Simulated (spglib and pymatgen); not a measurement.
NbGeSb: a form to analyse

```cif
data_Ge2Nb2Sb2
_chemical_formula_sum 'Nb2 Ge2 Sb2'
_space_group_name_H-M_alt 'P4/nmm :1'
_space_group_IT_number 129
_space_group_name_Hall 'P 4ab 2ab -1ab'
_cell_length_a 3.73531
_cell_length_b 3.73531
_cell_length_c 8.25800
_cell_angle_alpha 90.000
_cell_angle_beta 90.000
_cell_angle_gamma 90.000
loop_
_space_group_symop_operation_xyz
  'x, y, z'
  '-y+1/2, x+1/2, z'
  '-x, -y, z'
  'y+1/2, -x+1/2, z'
  'x+1/2, -y+1/2, -z'
  '-y, -x, -z'
  '-x+1/2, y+1/2, -z'
  'y, x, -z'
  '-x+1/2, -y+1/2, -z'
  'y, -x, -z'
  'x+1/2, y+1/2, -z'
  '-y, x, -z'
  '-x, y, z'
  'y+1/2, x+1/2, z'
  'x, -y, z'
  '-y+1/2, -x+1/2, z'
loop_
_atom_site_label
_atom_site_type_symbol
_atom_site_symmetry_multiplicity
_atom_site_Wyckoff_symbol
_atom_site_fract_x
_atom_site_fract_y
_atom_site_fract_z
_atom_site_occupancy
Nb1 Nb 2 c 0.50000 0.00000 0.24514 1
Ge1 Ge 2 a 0.00000 0.00000 0.00000 1
Sb1 Sb 2 c 0.00000 0.50000 0.38642 1
```

### Question
Compute the powder pattern for neutron radiation (λ = 1.5401 Å).

### Answer
Simulated powder pattern, neutron, λ = 1.5401 Å (kinematic, ideal powder, no thermal factors, coherent scattering alone; the 30 strongest lines at most, above 1 %, up to 2θ = 90°):

| 2θ (°) | d (Å) | I/Imax (%) | hkl |
|---|---|---|---|
| 10.70 | 8.258 | 27 | (001) |
| 26.15 | 3.403 | 13 | (101) |
| 32.28 | 2.770 | 26 | (102) |
| 32.49 | 2.753 | 20 | (003) |
| 33.90 | 2.641 | 6.5 | (110) |
| 35.65 | 2.516 | 90 | (111) |
| 40.50 | 2.225 | 100 | (112) |
| 40.67 | 2.216 | 65 | (103) |
| 43.80 | 2.065 | 10 | (004) |
| 47.66 | 1.906 | 12 | (113) |
| 48.70 | 1.868 | 75 | (200) |
| 50.01 | 1.822 | 5.9 | (201) |
| 55.58 | 1.652 | 14 | (005) |
| 56.11 | 1.637 | 6.4 | (211) |
| 56.51 | 1.627 | 12 | (114) |
| 59.64 | 1.549 | 18 | (212) |
| 59.77 | 1.545 | 28 | (203) |
| 61.30 | 1.511 | 21 | (105) |
| 65.26 | 1.428 | 60 | (213) |
| 67.56 | 1.385 | 20 | (204) |
| 71.34 | 1.321 | 42 | (220) |
| 76.98 | 1.237 | 37 | (205) |
| 78.23 | 1.221 | 53 | (116) |
| 80.48 | 1.192 | 6.0 | (302) |
| 80.59 | 1.191 | 19 | (223) |
| 81.94 | 1.174 | 29 | (215) |
| 82.38 | 1.169 | 49 | (311) |
| 85.39 | 1.136 | 67 | (312) |
| 85.50 | 1.134 | 22 | (303) |
| 87.61 | 1.112 | 15 | (224) |

Coordinates from mp-1018811 of the Materials Project (computed, not measured). By spglib and pymatgen, symprec 0.01 Å.
